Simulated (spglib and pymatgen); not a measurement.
**Tb$_{7}$PtI$_{12}$: one structure**

```yaml
crystal:
  lattice:
    - [7.84244, 4.52784, 3.55575]
    - [-7.84244, 4.52784, 3.55575]
    - [0.00000, -9.05568, 3.55575]
  atoms:
    - { symbol: Tb, position: [0.89733, 0.69395, 0.96727] }
    - { symbol: Tb, position: [0.10267, 0.30605, 0.03273] }
    - { symbol: Tb, position: [0.96727, 0.89733, 0.69395] }
    - { symbol: Tb, position: [0.03273, 0.10267, 0.30605] }
    - { symbol: Tb, position: [0.69395, 0.96727, 0.89733] }
    - { symbol: Tb, position: [0.30605, 0.03273, 0.10267] }
    - { symbol: Tb, position: [0.50000, 0.50000, 0.50000] }
    - { symbol: Pt, position: [0.00000, 0.00000, 0.00000] }
    - { symbol: I, position: [0.92507, 0.77316, 0.31939] }
    - { symbol: I, position: [0.07493, 0.22684, 0.68061] }
    - { symbol: I, position: [0.31939, 0.92507, 0.77316] }
    - { symbol: I, position: [0.68061, 0.07493, 0.22684] }
    - { symbol: I, position: [0.77316, 0.31939, 0.92507] }
    - { symbol: I, position: [0.22684, 0.68061, 0.07493] }
    - { symbol: I, position: [0.52812, 0.60786, 0.84321] }
    - { symbol: I, position: [0.47188, 0.39214, 0.15679] }
    - { symbol: I, position: [0.84321, 0.52812, 0.60786] }
    - { symbol: I, position: [0.15679, 0.47188, 0.39214] }
    - { symbol: I, position: [0.60786, 0.84321, 0.52812] }
    - { symbol: I, position: [0.39214, 0.15679, 0.47188] }
```

### Question
Give the reciprocal lattice vectors (with 2π) and the volume of the Brillouin zone.

### Answer
rows in 1/Å:
```
 0.4006   0.2313   0.5890
-0.4006   0.2313   0.5890
 0.0000  -0.4626   0.5890
```

Zone volume 0.3274 Å⁻³.

### Question
How many irreducible k-points remain of a Γ-centred 3×3×3 mesh, with time reversal?

### Answer
6 of 27.

The structure is the DFT-relaxed one (GGA, GGA+U or r2SCAN) of Materials Project entry mp-1205326. Worked out with spglib and pymatgen to 0.01 Å.
